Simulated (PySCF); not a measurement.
Mg4, SMILES [Mg]12[Mg]3[Mg]1[Mg]23 (connectivity only; charge and spin as stated), neutral, multiplicity 1. Atoms are numbered in the order given.

```xyz
4

Mg     1.0901     1.0901     1.0901
Mg    -1.0901     1.0901    -1.0901
Mg    -1.0901    -1.0901     1.0901
Mg     1.0901    -1.0901    -1.0901
```

Coordinates come from a PBE0-D3(BJ)/def2-TZVP optimisation.

Level of theory: TDA-PBE0/def2-SVPD (PySCF 2.14.0).

Vertical excitations; the highest root listed may be one member of a degenerate set.  State labels are in the subgroup D2.

Computed excitation energies, oscillator strengths and character:
```json
[
 {"state": "S1", "symmetry": "B3", "energy (eV)": "2.25", "λ (nm)": "551", "f": "0.069", "main pairs": "HOMO→LUMO (degenerate set)"},
 {"state": "S2", "symmetry": "B1", "energy (eV)": "2.25", "λ (nm)": "551", "f": "0.069", "main pairs": "HOMO−2→LUMO (degenerate set)"},
 {"state": "S3", "symmetry": "B2", "energy (eV)": "2.25", "λ (nm)": "551", "f": "0.069", "main pairs": "HOMO−1→LUMO (degenerate set)"},
 {"state": "S4", "symmetry": "B2", "energy (eV)": "2.70", "λ (nm)": "459", "f": "0.000", "main pairs": "HOMO→LUMO+1, HOMO−2→LUMO+3 (degenerate set)"},
 {"state": "S5", "symmetry": "B1", "energy (eV)": "2.70", "λ (nm)": "459", "f": "0.000", "main pairs": "HOMO−1→LUMO+3, HOMO→LUMO+2 (degenerate set)"},
 {"state": "S6", "symmetry": "B3", "energy (eV)": "2.70", "λ (nm)": "459", "f": "0.000", "main pairs": "HOMO−1→LUMO+1, HOMO−2→LUMO+2 (degenerate set)"},
 {"state": "S7", "symmetry": "A", "energy (eV)": "2.79", "λ (nm)": "445", "f": "0.000", "main pairs": "HOMO−2→LUMO+1, HOMO→LUMO+3, HOMO−1→LUMO+2 (degenerate set)"},
 {"state": "S8", "symmetry": "A", "energy (eV)": "2.79", "λ (nm)": "445", "f": "0.000", "main pairs": "HOMO−1→LUMO+2, HOMO→LUMO+3 (degenerate set)"},
 {"state": "S9", "symmetry": "B3", "energy (eV)": "2.95", "λ (nm)": "420", "f": "0.042", "main pairs": "HOMO→LUMO+4, HOMO−1→LUMO+1, HOMO−2→LUMO+2, HOMO→LUMO+5 (degenerate set)"},
 {"state": "S10", "symmetry": "B1", "energy (eV)": "2.95", "λ (nm)": "420", "f": "0.042", "main pairs": "HOMO−2→LUMO+5, HOMO→LUMO+2, HOMO−1→LUMO+3 (degenerate set)"},
 {"state": "T1", "symmetry": "B2", "energy (eV)": "1.54", "λ (nm)": "803", "f": "0", "main pairs": "HOMO−1→LUMO (degenerate set)"},
 {"state": "T2", "symmetry": "B3", "energy (eV)": "1.54", "λ (nm)": "803", "f": "0", "main pairs": "HOMO→LUMO (degenerate set)"},
 {"state": "T3", "symmetry": "B1", "energy (eV)": "1.54", "λ (nm)": "803", "f": "0", "main pairs": "HOMO−2→LUMO (degenerate set)"},
 {"state": "T4", "symmetry": "A", "energy (eV)": "1.97", "λ (nm)": "628", "f": "0", "main pairs": "HOMO→LUMO+3 32 %, HOMO−1→LUMO+2 32 %, HOMO−2→LUMO+1 32 %"}
]
```
Triplets are in the Tamm–Dancoff approximation.
